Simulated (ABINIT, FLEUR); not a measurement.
A FLEUR input for a self-consistent single point of a (001) slab of Ti (cut from a parent of space group no. 194; 4 atoms in the cell) (DFT, PBE, all-electron FLAPW (FLEUR, film geometry), scalar-relativistic valence):

Input of the input generator:

```
Ti slab
&input film=t /
5.5410684422 0.0000004094 0.0000000000
-2.7705345757 4.7987058303 0.0000000000
0.0000000000 0.0000000000 22.1549328376 19.1549328376
1.0
1.0 1.0 1.0

4
22 0.3333333333 0.6666666667 -6.5774664188
22 0.6666666667 0.3333333333 -2.1923712815
22 0.3333333333 0.6666666667 2.1925635948
22 0.6666666667 0.3333333333 6.5774664188

&comp jspins=1 /
&kpt div1=9 div2=9 div3=1 /
&end /
```

```xml
<?xml version="1.0" encoding="UTF-8" standalone="no"?>
<fleurInput fleurInputVersion="0.39">
   <comment>
      Ti slab                                                                                             
   </comment>
   <calculationSetup>
      <cutoffs Kmax="4.1" Gmax="16.4" GmaxXC="16.4" numbands="0"/>
      <scfLoop itmax="80" minDistance="0.00001" maxIterBroyd="15" imix="Anderson" alpha="0.05" precondParam="0.8" spinf="2.0"/>
      <coreElectrons ctail="T" frcor="F" kcrel="0" coretail_lmax="0"/>
      <xcFunctional name="pbe" relativisticCorrections="F"/>
      <magnetism jspins="1"/>
      <soc l_soc="F" theta="0.0" phi="0.0" spav="F"/>
      <expertModes spex="0" secvar="F"/>
      <geometryOptimization l_f="T" forcealpha="1.0" forcemix="BFGS" epsdisp="0.00001" epsforce="0.00001"/>
      <ldaU l_linMix="F" mixParam="0.05" spinf="1.0"/>
   </calculationSetup>
   <cell>
      <bzIntegration valenceElectrons="48.0" mode="gauss" fermiSmearingEnergy="0.00999582">
         <kPointListSelection listName="default-1"/>
         <!-- k-points included here -->
         <xi:include xmlns:xi="http://www.w3.org/2001/XInclude" href="kpts.xml"> </xi:include>
      </bzIntegration>
      <!-- symmetry operations included here -->
      <xi:include xmlns:xi="http://www.w3.org/2001/XInclude" href="sym.xml"> </xi:include>
      <filmLattice scale="1.0" dVac="20.5100" dTilda="23.0100">
         <bravaisMatrixFilm>
            <row-1>    5.5410684422000003     0.0000004094000000</row-1>
            <row-2>   -2.7705345757000002     4.7987058303000003</row-2>
         </bravaisMatrixFilm>
         <vacuumEnergyParameters vacuum="1" spinUp="-.25" spinDown="-.25"/>
         <vacuumEnergyParameters vacuum="2" spinUp="-.25" spinDown="-.25"/>
      </filmLattice>
   </cell>
   <atomSpecies>
      <species name="Titanium (Ti)" element="Ti" atomicNumber="22">
         <mtSphere radius="2.42" gridPoints="853" logIncrement="0.014"/>
         <atomicCutoffs lmax="10" lnonsphr="8"/>
         <electronConfig flipSpins="F">
            <coreConfig>(1s1/2) (2s1/2) (2p1/2) (2p3/2)</coreConfig>
            <valenceConfig>(3s1/2) (3p1/2) (3p3/2) (4s1/2) (3d3/2) (3d5/2)</valenceConfig>
            <stateOccupation state="(3d3/2)" spinUp="0.4" spinDown="0.4"/>
            <stateOccupation state="(3d5/2)" spinUp="0.6" spinDown="0.6"/>
         </electronConfig>
         <energyParameters s="4" p="4" d="3" f="4"/>
         <lo type="SCLO" l="0" n="3" eDeriv="0"/>
         <lo type="SCLO" l="1" n="3" eDeriv="0"/>
      </species>
   </atomSpecies>
   <atomGroups>
      <atomGroup species="Titanium (Ti)">
         <filmPos label="                   1">1.000/3.000 -1.000/3.000 -6.5774664188</filmPos>
         <force calculate="T" relaxXYZ="TTT"/>
      </atomGroup>
      <atomGroup species="Titanium (Ti)">
         <filmPos label="                   2">-1.000/3.000 1.000/3.000 -2.1923712815</filmPos>
         <force calculate="T" relaxXYZ="TTT"/>
      </atomGroup>
      <atomGroup species="Titanium (Ti)">
         <filmPos label="                   3">1.000/3.000 -1.000/3.000 2.1925635948</filmPos>
         <force calculate="T" relaxXYZ="TTT"/>
      </atomGroup>
      <atomGroup species="Titanium (Ti)">
         <filmPos label="                   4">-1.000/3.000 1.000/3.000 6.5774664188</filmPos>
         <force calculate="T" relaxXYZ="TTT"/>
      </atomGroup>
   </atomGroups>
   <output dos="F" band="F" slice="F">
      <checks vchk="F" cdinf="F"/>
      <bandDOS minEnergy="-.5*Htr" maxEnergy="0.5*Htr" sigma="0.015" storeEVData="T"/>
      <vacuumDOS vacdos="F" integ="F" star="F" nstars="0" locx1="0.0" locy1="0.0" locx2="0.0" locy2="0.0" nstm="0" tworkf="0.0"/>
      <unfoldingBand unfoldBand="F" supercellX="1" supercellY="1" supercellZ="1"/>
      <plotting iplot="0" polar="F">
         <plot TwoD="T" vec1="  1.0  0.0  0.0" vec2="  0.0  1.0  0.0" vec3="  0.0  0.0  1.0" zero="  0.0  0.0 -0.5" file="plot"/>
      </plotting>
      <chargeDensitySlicing numkpt="0" minEigenval="0.0" maxEigenval="0.0" nnne="0" pallst="F"/>
      <specialOutput eonly="F"/>
      <magneticCircularDichroism mcd="F" energyLo="-10.0" energyUp="0.0"/>
   </output>
  <!-- We include the file relax.xml here to enable relaxations (see documentation) -->
  <xi:include xmlns:xi="http://www.w3.org/2001/XInclude" href="relax.xml"> <xi:fallback/> </xi:include>
</fleurInput>
```

Give the ABINIT input for the same structure, mesh, smearing and functional.

One input that does it (others would too):

```
# Ti, JTH v2.0 PBE PAW
pp_dirpath "./"
pseudos "Ti.GGA_PBE-JTH.xml"
acell 3*1.0
rprim
         5.5410684422    0.0000004094    0.0000000000
        -2.7705345757    4.7987058303    0.0000000000
         0.0000000000    0.0000000000   32.0522117176
natom 4
ntypat 1
znucl 22
typat 1 1 1 1
xcart
        -0.0000001251    1.6929105837    5.0000046657
         1.4661035093    0.8464554002    7.3204970800
        -0.0000001251    1.6929105837    9.6409046878
         1.4661035093    0.8464554002   11.9612953343
      Angstrom
ecut 30 Ha
pawecutdg 60 Ha
pawxcdev 0
ixc 11
occopt 7
tsmear 0.272 eV
nband 31
kptopt 1
ngkpt 9 9 1
nshiftk 1
shiftk 0 0 0
nstep 50
tolvrs 1.0e-08
diemac 10
prtwf 0
prtden 0
enunit 2
```

Basis, cutoffs, solver keys and any potentials are the target program's own. This input uses DFT, PBE, plane waves, PAW (JTH v2.0 PBE PAW).

The starting cell comes from a database of computed structures (which also holds hypothetical and non-ambient phases and stackings), without a prior relaxation at this level. The slab is cut from that crystal, and its faces are unrelaxed. Its lattice was rescaled in the plane by a random factor within 2.5 % of one.
